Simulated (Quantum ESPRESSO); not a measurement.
**MnInF3: parallel moments in the primitive cell**

Aim: the moments that MnInF3 holds when they start parallel.

Calculated with Quantum ESPRESSO 7.5; PBE with U = 4 eV on Mn d (ortho-atomic projectors); plane waves with GBRV 1.5 PBE potentials, no spin-orbit coupling.

## (1) Starting point

Symmetry: R3m, No. 160, trigonal system. The conventional cell has a = 6.092 Å, b = 6.092 Å, c = 7.454 Å, α = 90.00°, β = 90.00°, γ = 120.00°. Nearest to Mn lie 6 F at 2.15 to 2.16 Å. Nearest to In lie 9 F at 2.99 to 3.05 Å. F has 2 Mn at 2.15 to 2.16 Å nearest. Farther neighbours and most contacts between anions are not listed.

The cell comes from Materials Project 2023-11-01, a database of computed structures, and need not be the stable phase.

The settings of this session are cheaper than careful work needs (see the inputs), so it shows what such settings give, not the properties of the crystal.

## (2) Start 1: ferro +

The signs are those of the starting moments on the seeded atoms, the atoms that are given a moment.

The input, pw.in:

```
&CONTROL
  calculation = 'scf'
  prefix = 'pwscf'
  outdir = './tmp'
  pseudo_dir = './pseudo'
  disk_io = 'nowf'
  tprnfor = .true.
  tstress = .true.
/
&SYSTEM
  ibrav = 0
  nat = 5
  ntyp = 3
  ecutwfc = 40
  ecutrho = 280
  nbnd = 36
  occupations = 'smearing'
  smearing = 'fd'
  degauss = 0.02204959
  nspin = 2
  starting_magnetization(1) = 0.3
  starting_magnetization(2) = 0
  starting_magnetization(3) = 0
/
&ELECTRONS
  conv_thr = 1d-08
  electron_maxstep = 150
  mixing_beta = 0.3
/
ATOMIC_SPECIES
Mn     54.9380 mn_pbe_v1.5.uspp.F.UPF
In    114.8180 in_pbe_v1.4.uspp.F.UPF
F      18.9984 f_pbe_v1.4.uspp.F.UPF
CELL_PARAMETERS bohr
   5.7562112989    3.3233501429    4.6951664072
  -5.7562112989    3.3233501429    4.6951664072
   0.0000000000   -6.6467002857    4.6951664072
ATOMIC_POSITIONS crystal
Mn      0.5117510000    0.5117510000    0.5117510000
In      0.0072800000    0.0072800000    0.0072800000
F       0.5168330000    0.5168330000    0.0125200000
F       0.5168330000    0.0125200000    0.5168330000
F       0.0125200000    0.5168330000    0.5168330000
K_POINTS automatic
6 6 6 0 0 0
HUBBARD {ortho-atomic}
U Mn-3d 4.0000
```

Run with:

```sh
$ OMP_NUM_THREADS=1 mpirun -n 2 pw.x -nk 2 -in pw.in > pw.out
```

The program printed:

```text
Program PWSCF v.7.5 starts

     Message from routine setup:
     using ibrav=0 with symmetry is DISCOURAGED, use correct ibrav instead

     K-points division:     npool     =       2
     Subspace diagonalization in iterative solution of the eigenvalue problem:

     G-vector sticks info
     --------------------
     sticks:   dense  smooth     PW     G-vecs:    dense   smooth      PW
     Sum        1481     845    261                42715    18349    3113

     Using Slab Decomposition

     bravais-lattice index     =            0
     lattice parameter (alat)  =       8.1378  a.u.
     unit-cell volume          =     538.9085 (a.u.)^3
     number of atoms/cell      =            5
     number of atomic types    =            3
     number of electrons       =        49.00
     number of Kohn-Sham states=           36
     kinetic-energy cutoff     =      40.0000  Ry
     charge density cutoff     =     280.0000  Ry
     scf convergence threshold =      1.0E-08
     mixing beta               =       0.3000
     number of iterations used =            8  plain     mixing
     Exchange-correlation=  SLA  PW   PBX  PBC
                           (   1   4   3   4   0   0   0)
     Hubbard projectors: ortho-atomic
     Hubbard parameters of DFT+U (Dudarev formulation) in eV:
     U(Mn-3d) =  4.0000

     Internal variables: lda_plus_u =T, lda_plus_u_kind = 0

     Internal variables: orbital_resolved =F, hub_pot_fix =F, apply_U = F

     celldm(1)=   8.137765  celldm(2)=   0.000000  celldm(3)=   0.000000
     celldm(4)=   0.000000  celldm(5)=   0.000000  celldm(6)=   0.000000

     crystal axes: (cart. coord. in units of alat)
               a(1) = (   0.707346   0.408386   0.576960 )
               a(2) = (  -0.707346   0.408386   0.576960 )
               a(3) = (   0.000000  -0.816772   0.576960 )

     reciprocal axes: (cart. coord. in units 2 pi/alat)
               b(1) = (  0.706868  0.408111  0.577741 )
               b(2) = ( -0.706868  0.408111  0.577741 )
               b(3) = (  0.000000 -0.816221  0.577741 )

     PseudoPot. # 1 for Mn read from file:
     mn_pbe_v1.5.uspp.F.UPF
     Pseudo is Ultrasoft + core correction, Zval = 15.0
     Generated by new atomic code, or converted to UPF format
     Using radial grid of  859 points,  6 beta functions with:
                l(1) =   0
                l(2) =   0
                l(3) =   1
                l(4) =   1
                l(5) =   2
                l(6) =   2
     Q(r) pseudized with  8 coefficients,  rinner =    0.950   0.950   0.950
                                                       0.950   0.950

     PseudoPot. # 2 for In read from file:
     in_pbe_v1.4.uspp.F.UPF
     Pseudo is Ultrasoft + core correction, Zval = 13.0
     Generated by new atomic code, or converted to UPF format
     Using radial grid of  889 points,  6 beta functions with:
                l(1) =   0
                l(2) =   0
                l(3) =   1
                l(4) =   1
                l(5) =   2
                l(6) =   2
     Q(r) pseudized with  6 coefficients,  rinner =    1.400   1.400   1.400
                                                       1.400   1.400

     PseudoPot. # 3 for F  read from file:
     f_pbe_v1.4.uspp.F.UPF
     Pseudo is Ultrasoft, Zval =  7.0
     Generated by new atomic code, or converted to UPF format
     Using radial grid of  799 points,  4 beta functions with:
                l(1) =   0
                l(2) =   0
                l(3) =   1
                l(4) =   1
     Q(r) pseudized with  8 coefficients,  rinner =    0.950   0.950   0.950

     atomic species   valence    mass     pseudopotential
     Mn               15.00    54.93800     Mn( 1.00)
     In               13.00   114.81800     In( 1.00)
     F                 7.00    18.99840     F ( 1.00)

     Starting magnetic structure
     atomic species   magnetization
     Mn              0.300
     In              0.000
     F               0.000

      6 Sym. Ops. (no inversion) found

   Cartesian axes

     site n.     atom                  positions (alat units)
         1        Mn     tau(   1) = (   0.0000000   0.0000000   0.8857799  )
         2        In     tau(   2) = (  -0.0000000   0.0000000   0.0126008  )
         3        F      tau(   3) = (  -0.0000000   0.4119089   0.6036077  )
         4        F      tau(   4) = (   0.3567235  -0.2059544   0.6036077  )
         5        F      tau(   5) = (  -0.3567235  -0.2059544   0.6036077  )

     number of k points=    32  Fermi-Dirac smearing, width (Ry)=  0.0220
                       cart. coord. in units 2pi/alat
        k(    1) = (   0.0000000   0.0000000   0.0000000), wk =   0.0046296
        k(    2) = (   0.0000000  -0.1360368   0.0962901), wk =   0.0277778
        k(    3) = (   0.0000000  -0.2720737   0.1925802), wk =   0.0277778
        k(    4) = (   0.0000000   0.4081105  -0.2888703), wk =   0.0138889
        k(    5) = (  -0.1178114  -0.0680184   0.1925802), wk =   0.0277778
        [... 27 further k-points ...]

     Dense  grid:    42715 G-vectors     FFT dimensions: (  45,  45,  45)

     Smooth grid:    18349 G-vectors     FFT dimensions: (  36,  36,  36)

     Check: negative core charge=   -0.000021
     Generating pointlists ...
     new r_m :   0.2060 (alat units)  1.6760 (a.u.) for type    1
     new r_m :   0.2860 (alat units)  2.3276 (a.u.) for type    2
     new r_m :   0.2060 (alat units)  1.6760 (a.u.) for type    3

     Initial potential from superposition of free atoms

     starting charge      46.9999, renormalised to      49.0000

     STARTING HUBBARD OCCUPATIONS:

     =================== HUBBARD OCCUPATIONS ===================
     ------------------------ ATOM    1 ------------------------
     Tr[ns(  1)] (up, down, total) =   5.00000  0.00000  5.00000
     Atomic magnetic moment for atom   1 =   5.00000
     [... lines left out ...]
     Number of occupied Hubbard levels =    5.0000

     Atomic wfc used for Hubbard projectors are orthogonalized

     Starting wfcs are   34 randomized atomic wfcs +    2 random wfcs

     Self-consistent Calculation

     iteration #  1     ecut=    40.00 Ry     beta= 0.30
     Davidson diagonalization with overlap
     ethr =  1.00E-02,  avg # of iterations =  4.7

     =================== HUBBARD OCCUPATIONS ===================
     ------------------------ ATOM    1 ------------------------
     Tr[ns(  1)] (up, down, total) =   3.10138  0.11684  3.21822
     Atomic magnetic moment for atom   1 =   2.98454
     [... lines left out ...]
     Number of occupied Hubbard levels =    3.2182

     total energy              =    -489.13763150 Ry
     estimated scf accuracy    <       5.44206567 Ry

     total magnetization       =     3.09 Bohr mag/cell
     absolute magnetization    =     3.21 Bohr mag/cell

     iteration #  2     ecut=    40.00 Ry     beta= 0.30
     Davidson diagonalization with overlap
     ethr =  1.00E-02,  avg # of iterations =  3.0

     total energy              =    -490.09888738 Ry
     estimated scf accuracy    <       3.33156714 Ry

     total magnetization       =     3.74 Bohr mag/cell
     absolute magnetization    =     3.76 Bohr mag/cell

     iteration #  3     ecut=    40.00 Ry     beta= 0.30
     Davidson diagonalization with overlap
     ethr =  6.80E-03,  avg # of iterations =  1.8

     total energy              =    -490.70686715 Ry
     estimated scf accuracy    <       0.15533995 Ry

     total magnetization       =     4.95 Bohr mag/cell
     absolute magnetization    =     4.96 Bohr mag/cell

     [... further iterations left out ...]

     iteration #  9     ecut=    40.00 Ry     beta= 0.30
     Davidson diagonalization with overlap
     ethr =  1.47E-08,  avg # of iterations =  2.0

     negative rho (up, down):  0.000E+00 8.192E-04

     total energy              =    -490.78552586 Ry
     estimated scf accuracy    <       0.00000364 Ry

     total magnetization       =     5.00 Bohr mag/cell
     absolute magnetization    =     5.01 Bohr mag/cell

     iteration # 10     ecut=    40.00 Ry     beta= 0.30
     Davidson diagonalization with overlap
     ethr =  7.43E-09,  avg # of iterations =  2.0

     negative rho (up, down):  0.000E+00 8.187E-04

     total energy              =    -490.78552651 Ry
     estimated scf accuracy    <       0.00000008 Ry

     total magnetization       =     5.00 Bohr mag/cell
     absolute magnetization    =     5.01 Bohr mag/cell

     iteration # 11     ecut=    40.00 Ry     beta= 0.30
     Davidson diagonalization with overlap
     ethr =  1.73E-10,  avg # of iterations =  2.5

     negative rho (up, down):  0.000E+00 8.183E-04

     total energy              =    -490.78552664 Ry
     estimated scf accuracy    <       0.00000003 Ry

     total magnetization       =     5.00 Bohr mag/cell
     absolute magnetization    =     5.01 Bohr mag/cell

     iteration # 12     ecut=    40.00 Ry     beta= 0.30
     Davidson diagonalization with overlap
     ethr =  5.97E-11,  avg # of iterations =  2.0

     negative rho (up, down):  0.000E+00 8.182E-04

     Magnetic moment per site  (integrated on atomic sphere of radius R)
     atom   1 (R=0.206)  charge= 12.4039  magn=  4.2886
     atom   2 (R=0.286)  charge= 11.0603  magn= -0.0017
     atom   3 (R=0.206)  charge=  6.7474  magn=  0.0468
     atom   4 (R=0.206)  charge=  6.7474  magn=  0.0468
     atom   5 (R=0.206)  charge=  6.7474  magn=  0.0468

     End of self-consistent calculation

     =================== HUBBARD OCCUPATIONS ===================
     ------------------------ ATOM    1 ------------------------
     Tr[ns(  1)] (up, down, total) =   4.98402  0.18714  5.17115
     Atomic magnetic moment for atom   1 =   4.79688
     [... lines left out ...]
     Number of occupied Hubbard levels =    5.1712

     [... lines left out ...]
     the Fermi energy is     7.2165 ev

!    total energy              =    -490.78552673 Ry
     estimated scf accuracy    <          5.7E-10 Ry
     smearing contrib. (-TS)   =      -0.00088128 Ry
     internal energy E=F+TS    =    -490.78464546 Ry

     The total energy is F=E-TS. E is the sum of the following terms:
     one-electron contribution =    -262.36798131 Ry
     hartree contribution      =     158.75528670 Ry
     xc contribution           =     -92.62670079 Ry
     ewald contribution        =    -294.57374389 Ry
     Hubbard energy            =       0.02849382 Ry

     total magnetization       =     5.00 Bohr mag/cell
     absolute magnetization    =     5.01 Bohr mag/cell

     convergence has been achieved in  12 iterations

     negative rho (up, down):  0.000E+00 8.182E-04

     Forces acting on atoms (cartesian axes, Ry/au):

     atom    1 type  1   force =     0.00000000   -0.00000000    0.00003544
     atom    2 type  2   force =    -0.00000000   -0.00000000   -0.00101992
     atom    3 type  3   force =     0.00000000   -0.00048287    0.00032816
     atom    4 type  3   force =    -0.00041818    0.00024143    0.00032816
     atom    5 type  3   force =     0.00041818    0.00024143    0.00032816

     Total force =     0.001437     Total SCF correction =     0.000027

     Computing stress (Cartesian axis) and pressure

     negative rho (up, down):  0.000E+00 8.182E-04
          total   stress  (Ry/bohr**3)                   (kbar)     P=       -0.42
  -0.00000356  -0.00000000   0.00000000           -0.52       -0.00        0.00
  -0.00000000  -0.00000356   0.00000000           -0.00       -0.52        0.00
  -0.00000000   0.00000000  -0.00000150           -0.00        0.00       -0.22

=------------------------------------------------------------------------------=
   JOB DONE.
=------------------------------------------------------------------------------=
```

Elapsed: 57 s, on 2 MPI ranks of Arm Neoverse V2, shared host; peak memory 0.4 GiB.

Spin moment in the atom's sphere by atom:

| atom | spin moment in the atom's sphere (μB) |
| --- | --- |
| Mn1 | 4.29 |
| In2 | 0.00 |
| F3 | 0.05 |
| F4 | 0.05 |
| F5 | 0.05 |

Numbers from this step:

```
smearing term TS       : 0.01199 eV
pressure               : -0.0423 GPa
magnetization          : 4.998 μB
absolute magnetization : 5.009 μB
final state            : ferromagnetic
```

## (3) Start 2: no spin polarisation

Changes to pw.in since step 2:

```diff
@@ -15,3 +15,3 @@
   ecutrho = 280
-  nbnd = 36
+  nbnd = 34
   occupations = 'smearing'
@@ -19,6 +19,2 @@
   degauss = 0.02204959
-  nspin = 2
-  starting_magnetization(1) = 0.3
-  starting_magnetization(2) = 0
-  starting_magnetization(3) = 0
 /
```

The program printed:

```text
[banner, memory and clock lines left out]
Program PWSCF v.7.5 starts

     Message from routine setup:
     using ibrav=0 with symmetry is DISCOURAGED, use correct ibrav instead

     bravais-lattice index     =            0
     lattice parameter (alat)  =       8.1378  a.u.
     unit-cell volume          =     538.9085 (a.u.)^3
     number of atoms/cell      =            5
     number of atomic types    =            3
     number of electrons       =        49.00
     number of Kohn-Sham states=           34
     kinetic-energy cutoff     =      40.0000  Ry
     charge density cutoff     =     280.0000  Ry
     scf convergence threshold =      1.0E-08
     mixing beta               =       0.3000
     number of iterations used =            8  plain     mixing
     Exchange-correlation=  SLA  PW   PBX  PBC
                           (   1   4   3   4   0   0   0)
     Hubbard projectors: ortho-atomic
     Hubbard parameters of DFT+U (Dudarev formulation) in eV:
     U(Mn-3d) =  4.0000

     Internal variables: lda_plus_u =T, lda_plus_u_kind = 0

     Internal variables: orbital_resolved =F, hub_pot_fix =F, apply_U = F

     celldm(1)=   8.137765  celldm(2)=   0.000000  celldm(3)=   0.000000
     celldm(4)=   0.000000  celldm(5)=   0.000000  celldm(6)=   0.000000

     crystal axes: (cart. coord. in units of alat)
               a(1) = (   0.707346   0.408386   0.576960 )
               a(2) = (  -0.707346   0.408386   0.576960 )
               a(3) = (   0.000000  -0.816772   0.576960 )

     reciprocal axes: (cart. coord. in units 2 pi/alat)
               b(1) = (  0.706868  0.408111  0.577741 )
               b(2) = ( -0.706868  0.408111  0.577741 )
               b(3) = (  0.000000 -0.816221  0.577741 )

     PseudoPot. # 1 for Mn read from file:
     mn_pbe_v1.5.uspp.F.UPF
     Pseudo is Ultrasoft + core correction, Zval = 15.0

     PseudoPot. # 2 for In read from file:
     in_pbe_v1.4.uspp.F.UPF
     Pseudo is Ultrasoft + core correction, Zval = 13.0

     PseudoPot. # 3 for F  read from file:
     f_pbe_v1.4.uspp.F.UPF
     Pseudo is Ultrasoft, Zval =  7.0

     atomic species   valence    mass     pseudopotential
     Mn               15.00    54.93800     Mn( 1.00)
     In               13.00   114.81800     In( 1.00)
     F                 7.00    18.99840     F ( 1.00)

      6 Sym. Ops. (no inversion) found

   Cartesian axes

     site n.     atom                  positions (alat units)
         1        Mn     tau(   1) = (   0.0000000   0.0000000   0.8857799  )
         2        In     tau(   2) = (  -0.0000000   0.0000000   0.0126008  )
         3        F      tau(   3) = (  -0.0000000   0.4119089   0.6036077  )
         4        F      tau(   4) = (   0.3567235  -0.2059544   0.6036077  )
         5        F      tau(   5) = (  -0.3567235  -0.2059544   0.6036077  )

     number of k points=    32  Fermi-Dirac smearing, width (Ry)=  0.0220
                       cart. coord. in units 2pi/alat
        k(    1) = (   0.0000000   0.0000000   0.0000000), wk =   0.0092593
        k(    2) = (   0.0000000  -0.1360368   0.0962901), wk =   0.0555556
        k(    3) = (   0.0000000  -0.2720737   0.1925802), wk =   0.0555556
        k(    4) = (   0.0000000   0.4081105  -0.2888703), wk =   0.0277778
        k(    5) = (  -0.1178114  -0.0680184   0.1925802), wk =   0.0555556
        [... 27 further k-points ...]

     Dense  grid:    42715 G-vectors     FFT dimensions: (  45,  45,  45)

     Smooth grid:    18349 G-vectors     FFT dimensions: (  36,  36,  36)

     Check: negative core charge=   -0.000021

     Initial potential from superposition of free atoms

     starting charge      46.9999, renormalised to      49.0000

     STARTING HUBBARD OCCUPATIONS:

     =================== HUBBARD OCCUPATIONS ===================
     ------------------------ ATOM    1 ------------------------
     Tr[ns(  1)] =   5.00000
     [... lines left out ...]
     Number of occupied Hubbard levels =    5.0000

     Atomic wfc used for Hubbard projectors are orthogonalized

     Starting wfcs are   34 randomized atomic wfcs

     Self-consistent Calculation

     iteration #  1     ecut=    40.00 Ry     beta= 0.30
     Davidson diagonalization with overlap
     ethr =  1.00E-02,  avg # of iterations =  4.5

     =================== HUBBARD OCCUPATIONS ===================
     ------------------------ ATOM    1 ------------------------
     Tr[ns(  1)] =   0.65510
     [... lines left out ...]
     Number of occupied Hubbard levels =    0.6551

     total energy              =    -484.09136699 Ry
     estimated scf accuracy    <      16.73413258 Ry

     iteration #  2     ecut=    40.00 Ry     beta= 0.30
     Davidson diagonalization with overlap
     ethr =  1.00E-02,  avg # of iterations =  3.0

     total energy              =    -488.27021093 Ry
     estimated scf accuracy    <      34.44070934 Ry

     [... further iterations left out ...]

     iteration # 13     ecut=    40.00 Ry     beta= 0.30
     Davidson diagonalization with overlap
     ethr =  3.43E-10,  avg # of iterations =  3.3

     total energy              =    -490.45143406 Ry
     estimated scf accuracy    <       0.00000001 Ry

     iteration # 14     ecut=    40.00 Ry     beta= 0.30
     Davidson diagonalization with overlap
     ethr =  2.25E-11,  avg # of iterations =  2.9

     End of self-consistent calculation

     =================== HUBBARD OCCUPATIONS ===================
     ------------------------ ATOM    1 ------------------------
     Tr[ns(  1)] =   5.44664
     [... lines left out ...]
     Number of occupied Hubbard levels =    5.4466
     [... lines left out ...]
     the Fermi energy is     6.0722 ev

!    total energy              =    -490.45143493 Ry
     estimated scf accuracy    <          8.0E-09 Ry
     smearing contrib. (-TS)   =      -0.05808333 Ry
     internal energy E=F+TS    =    -490.39335160 Ry

     The total energy is F=E-TS. E is the sum of the following terms:
     one-electron contribution =    -262.06222405 Ry
     hartree contribution      =     158.21894623 Ry
     xc contribution           =     -92.13265271 Ry
     ewald contribution        =    -294.57374389 Ry
     Hubbard energy            =       0.15632282 Ry

     convergence has been achieved in  14 iterations

     Forces acting on atoms (cartesian axes, Ry/au):

     atom    1 type  1   force =     0.00000000   -0.00000000    0.00390405
     atom    2 type  2   force =     0.00000000    0.00000000   -0.00089122
     atom    3 type  3   force =     0.00000000   -0.00127418   -0.00100428
     atom    4 type  3   force =    -0.00110347    0.00063709   -0.00100428
     atom    5 type  3   force =     0.00110347    0.00063709   -0.00100428

     Total force =     0.004892     Total SCF correction =     0.000022

     Computing stress (Cartesian axis) and pressure

          total   stress  (Ry/bohr**3)                   (kbar)     P=      -77.54
  -0.00052778  -0.00000000   0.00000000          -77.64       -0.00        0.00
  -0.00000000  -0.00052778   0.00000000           -0.00      -77.64        0.00
  -0.00000000   0.00000000  -0.00052568           -0.00        0.00      -77.33
```

It took 33 s on 2 MPI ranks; peak memory 0.33 GiB.

Read from the output:

```
smearing term TS : 0.7903 eV
pressure         : -7.754 GPa
final state      : non-magnetic (no spin polarisation)
```

[end of part 1 of 2]

[Logs and program files are shortened in this print: banners, set-up blocks, solver, clock and traceback lines can be left out without a mark of their own.]

[Logs are printed without paths, hosts, clocks, repeated set-up lines and the standing remarks that a program may print on its own settings, such as how far it seeks lower states.]

[Hosts, paths, dates, database ids (printed as entryN), source tags and the programs' standing remarks are cut or masked in the printed files.]

[Where a cell is said to come from a database of computed structures, the database is the Materials Project.]
